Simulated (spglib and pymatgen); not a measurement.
Space group R-3, hexagonal axes (No. 148); a = b = 6.1889 Å, c = 14.8998 Å, α = β = 90.00°, γ = 120.00°

| atom | site | symmetry | x | y | z |
|---|---|---|---|---|---|
| Ba | 6c | 3. | 0.0000 | 0.0000 | 0.2521 |
| Sr | 3a | -3. | 0.0000 | 0.0000 | 0.0000 |
| Te | 3b | -3. | 0.0000 | 0.0000 | 0.5000 |
| O | 18f | 1 | 0.1356 | 0.3733 | 0.0908 |

### Question
List all atoms of the conventional cell.

### Answer
30 atoms, in fractional coordinates:

| atom | x | y | z |
|---|---|---|---|
| Ba | 0.0000 | 0.0000 | 0.2521 |
| Ba | 0.0000 | 0.0000 | 0.7479 |
| Ba | 0.3333 | 0.6667 | 0.4146 |
| Ba | 0.3333 | 0.6667 | 0.9188 |
| Ba | 0.6667 | 0.3333 | 0.0812 |
| Ba | 0.6667 | 0.3333 | 0.5854 |
| Sr | 0.0000 | 0.0000 | 0.0000 |
| Sr | 0.3333 | 0.6667 | 0.6667 |
| Sr | 0.6667 | 0.3333 | 0.3333 |
| Te | 0.0000 | 0.0000 | 0.5000 |
| Te | 0.3333 | 0.6667 | 0.1667 |
| Te | 0.6667 | 0.3333 | 0.8333 |
| O | 0.0400 | 0.5710 | 0.2425 |
| O | 0.0956 | 0.8023 | 0.5759 |
| O | 0.1356 | 0.3733 | 0.0908 |
| O | 0.1977 | 0.2934 | 0.5759 |
| O | 0.2377 | 0.8644 | 0.0908 |
| O | 0.2934 | 0.0956 | 0.4241 |
| O | 0.3733 | 0.2377 | 0.9092 |
| O | 0.4290 | 0.4689 | 0.2425 |
| O | 0.4689 | 0.0400 | 0.7575 |
| O | 0.5311 | 0.9600 | 0.2425 |
| O | 0.5710 | 0.5311 | 0.7575 |
| O | 0.6267 | 0.7623 | 0.0908 |
| O | 0.7066 | 0.9044 | 0.5759 |
| O | 0.7623 | 0.1356 | 0.9092 |
| O | 0.8023 | 0.7066 | 0.4241 |
| O | 0.8644 | 0.6267 | 0.9092 |
| O | 0.9044 | 0.1977 | 0.4241 |
| O | 0.9600 | 0.4290 | 0.7575 |

Coordinates from mp-13356 of the Materials Project (computed, not measured). Worked out with spglib and pymatgen to 0.01 Å.
